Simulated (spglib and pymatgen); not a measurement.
Space group P6₃/mcm (No. 193); a = b = 8.0900 Å, c = 5.7696 Å, α = β = 90.00°, γ = 120.00°

| atom | site | symmetry | x | y | z |
|---|---|---|---|---|---|
| Zr | 4d | 3.2 | 0.3333 | 0.6667 | 0.0000 |
| Zr | 6g | m2m | 0.2427 | 0.2427 | 0.2500 |
| Ga | 6g | m2m | 0.6075 | 0.6075 | 0.2500 |

Compute the powder pattern for Cu Kα radiation (λ = 1.54184 Å).

Simulated powder pattern, Cu Kα, λ = 1.54184 Å (kinematic, ideal powder, no thermal factors, no anomalous dispersion; the 30 strongest lines at most, above 1 %, up to 2θ = 90°):

```tsv
2θ (°)	I/Imax (%)	hkl
12.63	4.6	(1 0 -1 0)
25.43	5.3	(2 0 -2 0)
31.00	17	(0002)
33.60	19	(1 0 -1 2)
33.85	33	(2 1 -3 0)
37.37	100	(2 1 -3 1)
38.32	78	(1 1 -2 2)
38.55	43	(3 0 -3 0)
40.51	5.6	(2 0 -2 2)
46.75	3.3	(3 1 -4 0)
47.65	6.6	(2 2 -4 1)
49.50	8.6	(3 1 -4 1)
55.49	19	(2 2 -4 2)
59.39	25	(2 1 -3 3)
59.72	10	(3 2 -5 1)
60.56	9.1	(4 1 -5 0)
61.98	13	(4 0 -4 2)
64.62	9.3	(0004)
66.60	3.6	(3 2 -5 2)
66.76	3.6	(5 0 -5 0)
71.22	6.9	(4 2 -6 0)
71.91	7.0	(3 3 -6 1)
74.98	6.4	(2 1 -3 4)
75.42	15	(5 0 -5 2)
77.38	4.9	(3 2 -5 3)
77.67	4.9	(5 1 -6 1)
77.83	11	(3 0 -3 4)
78.27	5.5	(3 3 -6 2)
88.58	4.2	(3 3 -6 3)
88.86	4.3	(5 2 -7 1)
```

Structure: Materials Project mp-1106169, relaxed with DFT. Analysis: spglib and pymatgen, 0.01 Å.
